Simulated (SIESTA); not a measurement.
Worked example: self-consistent single point of CsBr (P4mm, 2 atoms in the cell) in SIESTA.

Level of theory: GGA PBE, numerical atomic orbitals DZP, PseudoDojo PBE standard norm-conserving potentials (rewritten from UPF to PSML) (SIESTA).

The change in words: 1 x 1 x 1 supercell, one Cs atom moved by 0.02 angstrom along z. Reference geometry:
```yaml
crystal:
  lattice:
    - [4.26855, 0.00000, 0.00000]
    - [0.00000, 4.26855, 0.00000]
    - [0.00000, 0.00000, 4.26855]
  atoms:
    - { symbol: Cs, position: [0.00000, 0.00000, 0.00000] }
    - { symbol: Br, position: [0.50000, 0.50000, 0.50000] }
```

Reference input (self-consistent single point, DFT, GGA PBE, numerical atomic orbitals DZP, PseudoDojo PBE standard norm-conserving potentials (rewritten from UPF to PSML)): XC.functional = GGA; XC.authors = PBE; potentials = PseudoDojo PBE standard; PAO.BasisSize = DZP; PAO.EnergyShift = 0.01 Ry; MeshCutoff = 400 Ry; kgrid.MonkhorstPack = 6 6 6; OccupationFunction = FD; ElectronicTemperature = 20 meV; MaxSCFIterations = 150; SCF.Mixer.Method = Pulay; SCF.Mixer.Weight = 0.1. This run's input differs from it in these lines:

```diff
@@ -18,3 +18,3 @@
 %block AtomicCoordinatesAndAtomicSpecies
-     0.000000000    0.000000000    0.000000000  1
+     0.000000000    0.000000000    0.019998157  1
      2.134275000    2.134275000    2.134275000  2
```

Output (repeated stretches shortened):

```
        iscf     Eharris(eV)        E_KS(eV)     FreeEng(eV)     dDmax    Ef(eV) dHmax(eV)
   scf:    1    -1066.148132    -1065.874329    -1065.874329  0.383589 -3.526189  2.451055
   scf:    2    -1066.026981    -1065.952202    -1065.952202  0.014951 -3.765933  2.082172
   scf:    3    -1066.219334    -1066.118119    -1066.118119  0.062023 -4.901035  0.375567
   scf:    4    -1066.112578    -1066.117860    -1066.117860  0.043489 -5.350777  0.378124
   scf:    5    -1066.126205    -1066.122723    -1066.122723  0.021177 -5.226621  0.054596
   scf:    6    -1066.122921    -1066.122844    -1066.122844  0.006781 -5.189833  0.002349
   [... lines left out ...]
mix: Pulay -- inversion failed, > SVD [rank/size] 4 / 7
   scf:    9    -1066.122844    -1066.122844    -1066.122844  0.000032 -5.189045  0.001246
mix: Pulay -- inversion failed, > SVD [rank/size] 3 / 7
   scf:   10    -1066.122844    -1066.122844    -1066.122844  0.000151 -5.188197  0.000053
mix: Pulay -- inversion failed, > SVD [rank/size] 4 / 7
   scf:   11    -1066.122844    -1066.122844    -1066.122844  0.000012 -5.188252  0.000016
mix: Pulay -- inversion failed, > SVD [rank/size] 4 / 7
   scf:   12    -1066.122844    -1066.122844    -1066.122844  0.000001 -5.188256  0.000013
SCF Convergence by DM+H criterion
max |DM_out - DM_in|         :     0.0000006416
max |H_out - H_in|      (eV) :     0.0000134211
SCF cycle converged after 12 iterations

Using DM_out to compute the final energy and forces

siesta: E_KS(eV) =            -1066.1228

siesta: E_KS - E_eggbox =     -1066.1228

siesta: Atomic forces (eV/Ang):
     1    0.000000   -0.000000   -0.022554
     2   -0.000000    0.000000    0.022732
   Tot    0.000000   -0.000000    0.000178
   Max    0.022732
   Res    0.013073    sqrt( Sum f_i^2 / 3N )
   Max    0.022732    constrained

Stress tensor Voigt[x,y,z,yz,xz,xy] (kbar):      -14.45      -14.45      -14.44       -0.00        0.00        0.00
(Free)E + p*V (eV/cell)    -1065.4217
Target enthalpy (eV/cell)    -1066.1228

siesta: Program's energy decomposition (eV):
siesta: FreeEng =     -1066.122844

   [... lines left out ...]
siesta: Cell volume =         77.775197 Ang**3
siesta:          14.44321896         14.11448051  kBar
   [... lines left out ...]
               4s      4s      4py     4pz     4px     4py     4pz     4px
               4Pdxy   4Pdyz   4Pdz2   4Pdxz   4Pdx2-y2
   2  7.311   1.798   0.050   1.926   1.926   1.926  -0.111  -0.111  -0.111
              0.004   0.004   0.002   0.004   0.002

mulliken: Qtot =       16.000

Mulliken Atomic Populations:
Atom #   charge [q] valence [e]  Species
     1     0.310756    8.689244  Cs
     2    -0.310756    7.310756  Br
 Total     0.000000
```

The run converged in 12 iterations. Against the reference run the free energy stays essentially unchanged (within 1 meV/atom), the pressure stays at 1.44 GPa, the largest force goes from 0.000 to 0.023 eV/Å and the gap on the mesh stays at 4.295 eV.

The starting cell has typed, rounded lattice constants, without a prior relaxation at this level. Its lattice was rescaled by up to half a per cent. For this run, on top of that: 1 x 1 x 1 supercell, one Cs atom moved by 0.02 angstrom along z. Values carry the incompleteness of an atom-centred basis. The basis of the alkali or alkaline-earth atoms may lack their empty d shell, which can raise the gap.

Cost on one core of a shared machine: roughly 40 s.
